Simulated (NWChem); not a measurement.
# C$_{2}$H$_{6}$O$_{2}$Si; SMILES C(CO[SiH3])=O

```xyz
11

O     -0.7619     2.3931     0.0000
C      0.3715     2.0106     0.0000
C      0.8000     0.5647     0.0000
O     -0.2853    -0.2924     0.0000
Si    -0.1959    -1.9581     0.0000
H      1.2407     2.7239     0.0000
H      1.4600     0.4282     0.8848
H      1.4600     0.4282    -0.8848
H     -1.5958    -2.4541     0.0000
H      0.5337    -2.4427     1.2138
H      0.5337    -2.4427    -1.2138
```
Atoms are numbered in this order, from 1.

All runs: NWChem. All runs use the structure optimised with PBE0/def2-SVP. Level: PBE/def2-SVP with SMD (1 M gas to 1 M solution), gas-phase geometry. Reactions with the solvent are ignored.

```json
[
 {"solvent": "water", "dielectric constant": "78.4", "solvation free energy (kcal/mol)": "-3.4", "cavity-dispersion-structure term (kcal/mol)": "4.5", "dipole in solution (D)": "4.33"},
 {"solvent": "1-octanol", "dielectric constant": "9.86", "solvation free energy (kcal/mol)": "-4.6", "cavity-dispersion-structure term (kcal/mol)": "2.0", "dipole in solution (D)": "4.10"},
 {"solvent": "ethylene glycol", "dielectric constant": "40.2", "solvation free energy (kcal/mol)": "-2.5", "cavity-dispersion-structure term (kcal/mol)": "5.2", "dipole in solution (D)": "4.31"},
 {"solvent": "dichloromethane", "dielectric constant": "8.93", "solvation free energy (kcal/mol)": "-5.1", "cavity-dispersion-structure term (kcal/mol)": "-0.5", "dipole in solution (D)": "3.79"},
 {"solvent": "tetrahydrofuran", "dielectric constant": "7.43", "solvation free energy (kcal/mol)": "-5.3", "cavity-dispersion-structure term (kcal/mol)": "-1.2", "dipole in solution (D)": "3.69"}
]
```
